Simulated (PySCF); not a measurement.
Gas-phase reaction: 2 GeH2 + NH2 ⇌ Ge2H6 + N

Energies from PySCF, thermal terms from the rigid-rotor harmonic-oscillator model, ideal gas at 1 bar. † marks an energy on the PBE0/def2-TZVP geometry and frequencies; other levels use their own. MP2 freezes the core. 6-31G* has spherical d functions here. Open shells (unrestricted): NH2 (multiplicity 2), N (multiplicity 4); the rest are closed-shell singlets. B3LYP is the form with VWN-RPA correlation. Ge: all electrons, no relativistic terms. GeH2: computed as isolated molecules; such fragments, hydroxides, amides, oligomers or adducts are transient or little studied in the gas. MP2 isn't extrapolated to the basis-set limit.

B3LYP/6-31G* gives ΔH°(298 K) = -39 kJ.

Q: What do PBE/def2-SVP, PBE0/def2-QZVP†, MP2/def2-SVP† give?

A: PBE/def2-SVP: -45 kJ; PBE0/def2-QZVP†: -66 kJ; MP2/def2-SVP†: -146 kJ. For scale, ΔH°(298 K) is -39 kJ at this level, -57 kJ at ωB97M-V/def2-TZVP†, and runs from -231 to 15 kJ over the 19 levels computed († marks an energy on the PBE0/def2-TZVP geometry).
